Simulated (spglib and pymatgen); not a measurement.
```
CELL_PARAMETERS angstrom
      4.59720     2.65419     3.85060
     -4.59720     2.65419     3.85060
      0.00000    -5.30838     3.85060
ATOMIC_POSITIONS crystal
  La 0.00000 0.00000 0.00000
  Mo 0.41975 0.56272 0.23065
  Mo 0.58025 0.43728 0.76935
  Mo 0.23065 0.41975 0.56272
  Mo 0.76935 0.58025 0.43728
  Mo 0.56272 0.23065 0.41975
  Mo 0.43728 0.76935 0.58025
  S  0.24478 0.24478 0.24478
  S  0.75522 0.75522 0.75522
  S  0.12548 0.74604 0.37682
  S  0.87452 0.25396 0.62318
  S  0.37682 0.12548 0.74604
  S  0.62318 0.87452 0.25396
  S  0.74604 0.37682 0.12548
  S  0.25396 0.62318 0.87452
```

**Question.** Convert this structure to an XYZ file.

**Answer.** 
```xyz
15
Lattice="4.5972 2.6542 3.8506 -4.5972 2.6542 3.8506 0.0000 -5.3084 3.8506" Properties=species:S:1:pos:R:3 pbc="T T T"
La     4.5972     2.6542     3.8506
Mo    -0.6573     1.3833     4.6712
Mo     0.6573    -1.3833     6.8806
Mo    -0.8693    -1.2608     4.6712
Mo     0.8693     1.2608     6.8806
Mo     1.5266    -0.1224     4.6712
Mo    -1.5266     0.1224     6.8806
S      0.0000     0.0000     2.8277
S      0.0000     0.0000     8.7241
S     -2.8528     0.3129     4.8069
S      2.8528    -0.3129     6.7449
S      1.1555    -2.6271     4.8069
S     -1.1555     2.6271     6.7449
S      1.6974     2.3142     4.8069
S     -1.6974    -2.3142     6.7449
```

The structure is the DFT-relaxed one (GGA, GGA+U or r2SCAN) of Materials Project entry mp-1103974. By spglib and pymatgen, symprec 0.01 Å.
